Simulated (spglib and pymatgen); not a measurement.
Space group C2/m (No. 12); a = 13.105 Å, b = 8.669 Å, c = 5.752 Å, α = γ = 90.00°, β = 91.31°

| atom | site | symmetry | x | y | z |
|---|---|---|---|---|---|
| Er | 2a | 2/m | 0.0000 | 0.0000 | 0.0000 |
| Er | 4i | m | 0.3746 | 0.0000 | 0.6160 |
| Ni | 2c | 2/m | 0.5000 | 0.5000 | 0.5000 |
| Ni | 4i | m | 0.3778 | 0.0000 | 0.1283 |
| Ni | 4i | m | 0.1625 | 0.0000 | 0.7036 |
| Ni | 4i | m | 0.1819 | 0.0000 | 0.2706 |
| Ni | 8j | 1 | 0.2809 | 0.2360 | 0.3026 |
| Ni | 8j | 1 | 0.1273 | 0.2493 | 0.0733 |
| Ni | 8j | 1 | 0.0298 | 0.2598 | 0.6983 |
| B | 4g | 2 | 0.0000 | 0.3846 | 0.0000 |
| B | 8j | 1 | 0.2539 | 0.3963 | 0.0253 |
| B | 8j | 1 | 0.1179 | 0.1830 | 0.4304 |

Problem. How many optical modes are there at Γ, of which symmetry, and which show in IR and Raman spectra?

Solution. Point group 2/m, 32 atoms in the primitive cell, 96 modes. Γ = 24Ag + 21Bg + 22Au + 29Bu. Acoustic: Au + 2Bu. IR active: 21Au + 27Bu. Raman active: 24Ag + 21Bg. Silent: none. (Labels as in phonopy's character tables, standard setting.)

Problem. Which tensor components does the point group allow?

Solution. Point group: 2/m
Centre of inversion: yes
Chiral (Sohncke) group: no
Spontaneous polarisation: forbidden
Dielectric tensor: 4 independent; non-zero ε11, ε22, ε33, ε13
Piezoelectric tensor: all zero
Elastic tensor: 13 independent; non-zero C11, C12, C13, C15, C22, C23, C25, C33, C35, C44, C46, C55, C66

(Cartesian frame: b along y, a along x; Voigt indices.)

Structure: Materials Project mp-1201895, relaxed with DFT. (spglib and pymatgen; tolerance 0.01 Å.)
